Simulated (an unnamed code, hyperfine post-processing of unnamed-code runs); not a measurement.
# Hyperfine shifts in LiMnPH2O5 from spin-polarised DFT, part 2 of 2

Wanted: contact shifts and dipolar anisotropies of 7Li, 31P and 1H in paramagnetic LiMnPH2O5 at 298 K.

DFT, PBEsol+U, plane-wave PAW, default files, collinear spin, scalar-relativistic.

So far. Step 2 (All moments parallel): Spin density in the ac plane at fractional y = 0.000, with atoms of Mn and P and O and Li within 0.2 Å of it.

## Step 3: Spin flips (continued)

The parallel state has -15302.6351 eV at zero smearing. Each flip reverses one ion with all its periodic images. It gives an energy and, by half the change of the contact field, the share of that set of ions in each shift at 298 K (ppm; atoms of one site can get unlike shares):

```tsv
atom reversed	energy (eV)	change (meV)	Li	P	H	O(1)	O(2)	O(3)	O(4)
Mn1	-15302.6553	-20.2	2.5 / 51	6600 / 7850	-4.8 / 156	12000 / 14600	34 / 12200	755 / 18400	568 / 1290
```

In mean-field theory Θ = ΔE (S + 1) / (6 S k_B): Θ = -55 K. Couplings between an ion and its own images are missing, but in this cell they lie beyond the nearest magnetic neighbours. Θ = 0 is used for the shifts.

## Step 4: Cost against result

Spin transfer to the ligands hangs on how far the functional delocalises the open shell, so other levels show how much the fields depend on it.

Contact fields (T) with all moments parallel; times on 4 threads of Intel Xeon 6975P-C (Granite Rapids), shared host. Each level takes the cutoff that its files ask for.

```tsv
level	moment (μB)	time	Li	P	H	O(1)	O(2)	O(3)
PBEsol +U Mn 3.9 eV	10.00	21 s	0.0102	2.75	0.0288	5.05	2.32	3.64
PBEsol	10.00	20 s	0.0177	3.41	0.0346	6.36	3.00	4.76
r2SCAN	10.00	35 s	0.00818	3.13	0.0299	7.04	3.19	5.18
```

## Step 5: Shifts at temperature

The shift is δ = B · g μB (S + 1) / (3 k_B (T − Θ)) with g = 2; at 298 K and Θ = 0 K one tesla gives 5260 ppm. The anisotropy is a sum over point dipoles on the Mn ions, scaled alike; on atoms bound to Mn, spin in their own p shell adds an anisotropy that this leaves out.

```tsv
site	nucleus	δ_iso (ppm)	with the calculated Θ	reduced anisotropy (ppm)	asymmetry
Li	7Li	54	45	2000	0.03
P	31P	14400	12200	-558	0.56
H	1H	151	128	-1000	0.41
O(1)	17O	26600	22500	5140	0.29
O(2)	17O	12200	10300	2680	0.02
O(3)	17O	19200	16200	3730	0.34
O(4)	17O	1860	1570	1560	0.07
```

The reduced anisotropy is δ_zz − δ_iso, with zz the principal value farthest from δ_iso. The Weiss constant adds its own doubt: exchange couplings from semilocal functionals with a U can miss even their sign, and a Θ lower by 100 K would lower every shift by 25 %.

7Li MAS at 4.7 T (77.8 MHz), 60 kHz, 298 K; contact and dipolar shift alone, no orbital or quadrupolar part; lines under 1.5 % of the strongest are left out. NMR lines, with heights relative to the strongest:

```tsv
position (ppm)	label	intensity
-1489.2	Li -2	11
-717.8	Li -1	84
53.7	Li centre	100
825.1	Li +1	35
1596.5	Li +2	27
2368.0	Li +3	5.1
```

1H MAS at 4.7 T (200.1 MHz), 60 kHz, 298 K; contact and dipolar shift alone, no orbital or quadrupolar part; lines under 1.5 % of the strongest are left out. NMR lines, with heights relative to the strongest:

```tsv
position (ppm)	label	intensity
-1047.9	H -4	4.0
-748.1	H -3	14
-448.2	H -2	40
-148.4	H -1	40
151.4	H centre	65
451.3	H +1	100
751.1	H +2	29
1050.9	H +3	6.0
```

## Step 6: A run that failed

One trial run was spoilt on purpose (an unknown element).

The input, input.yaml:

```yaml
crystal:
  lattice:
    - [4.8551790066, 0.0, 0.0]
    - [0.0, 5.6530420068, 0.0]
    - [-0.0006527768, 0.0, 8.3567069862]
  atoms:
    - { symbol: MNx, position: [0.6309364932, 0.5, 0.9764507978], spin: 5.0 }
    - { symbol: Mn, position: [0.1309522884, 0.0, 0.0235533652], spin: 5.0 }
    - { symbol: P, position: [0.7017193283, 0.0, 0.7808323104] }
    - { symbol: P, position: [0.2017637599, 0.5, 0.2191685401] }
    - { symbol: O, position: [0.3498416093, 0.2805150113, 0.1388367862] }
    - { symbol: O, position: [0.8498121571, 0.2194866449, 0.8611644612] }
    - { symbol: O, position: [0.8498121571, 0.7805133551, 0.8611644612] }
    - { symbol: O, position: [0.3498416093, 0.7194849887, 0.1388367862] }
    - { symbol: O, position: [0.7835892346, 0.0, 0.218531553] }
    - { symbol: O, position: [0.2835437133, 0.5, 0.7814730088] }
    - { symbol: O, position: [0.3964194612, 0.0, 0.8255273808] }
    - { symbol: O, position: [0.8964550136, 0.5, 0.1744688504] }
    - { symbol: O, position: [0.7411497266, 0.0, 0.6002931861] }
    - { symbol: O, position: [0.2412300509, 0.5, 0.3997074637] }
    - { symbol: Li, position: [0.9516637793, 0.0, 0.4267451765] }
    - { symbol: Li, position: [0.4516879006, 0.5, 0.5732902844] }
    - { symbol: H, position: [0.1566958163, 0.3615600866, 0.797204547] }
    - { symbol: H, position: [0.6567385424, 0.138439024, 0.202798747] }
    - { symbol: H, position: [0.6567385424, 0.861560976, 0.202798747] }
    - { symbol: H, position: [0.1566958163, 0.6384399134, 0.797204547] }
magnetization:
  spin_polarized: true
kpoints:
  mp_grid: { grid: [5, 4, 3] }
scf:
  lower_state_search: "off"
  occupations: { method: fermi_dirac, width: 0.02 }
  max_iter: 75
hamiltonian:
  xc: pbesol
  hubbard: [{ species: Mn, l: d, u_eff: 3.9 }]
output:
  efg:
    contact_densities: true
    quadrupole_moments_barn: { Mn: 0.33, O: -0.02558, Li: -0.0401, H: 0.00285783 }
  forces: true
```

The run is started by

```sh
$ dft run input.yaml --threads 4 --pin off --max-ram 16384MiB --backend cpu --events-out ev --progress --plain --runs-dir out
```

The program printed:

```text
Error: YAML parse error: error: line 7 column 17: `MNx` is not an element symbol (H … Og, case-exact)
 --> <input>:7:17
  |
5 |     - [-0.0006527768, 0.0, 8.3567069862]
6 |   atoms:
7 |     - { symbol: MNx, position: [0.6309364932, 0.5, 0.9764507978], spin: 5.0 }
  |                 ^ `MNx` is not an element symbol (H … Og, case-exact)
8 |     - { symbol: Mn, position: [0.1309522884, 0.0, 0.0235533652], spin: 5.0 }
9 |     - { symbol: P, position: [0.7017193283, 0.0, 0.7808323104] }
  |
```

Run time: 0.02 s. Hardware: 4 threads of Intel Xeon 6975P-C (Granite Rapids), shared host; peak memory 0.027 GiB.

The program refused it. It gives no fields.

## Step 7: What came out

```yaml
spin_of_mn: 2.50
weiss_constant_mean_field_rough_not_used: -55 K
7li_contact_shift_at_298_k_theta_0_k: 54 ppm
31p_contact_shift_at_298_k_theta_0_k: 14400 ppm
1h_contact_shift_at_298_k_theta_0_k: 151 ppm
17o_contact_shift_at_298_k_theta_0_k: 26600, 12200, 19200, 1860 ppm
```

What this shows: At 298 K the Mn moments shift 7Li on Li by 54 ppm, 31P on P by 14400 ppm, 1H on H by 151 ppm, 17O on O(1) by 26600 ppm, 17O on O(2) by 12200 ppm and 17O on O(3) by 19200 ppm, scaled with a pure Curie law. No measured Weiss constant is at hand, and the one from single flips is too rough to scale with, so the shifts are given for a pure Curie law; each 30 K of Θ would move them by about 10 %. The calculated Θ of -55 K would multiply them by 0.84. Over the levels shown that keep the moment, the field at Li runs from 0.00818 T (r2SCAN) to 0.0177 T (PBEsol). All this holds only well above the ordering temperature and the strongest exchange, neither of which is computed. The orbital (chemical) shift and the pseudocontact shift from g anisotropy are not included. For anions bound to the magnetic ion the point-dipole anisotropy lacks the spin in their own p orbitals, and their lines are broad and relax fast. On O(4) total and valence fields differ by over a quarter of the total (by up to 0.28 times the total); that core part hangs on the functional and on the program's treatment of the cores, and where it exceeds the total neither size nor sign of the shift is settled. The dipole sum is for a spherical crystallite; bulk susceptibility, which broadens real lines, and quadrupolar couplings are left out.

[Logs are printed without paths, hosts, clocks, repeated set-up lines and the standing remarks that a program may print on its own settings, such as how far it seeks lower states.]

[Hosts, paths, dates, database ids (printed as entryN), source tags and the programs' standing remarks are cut or masked in the printed files.]
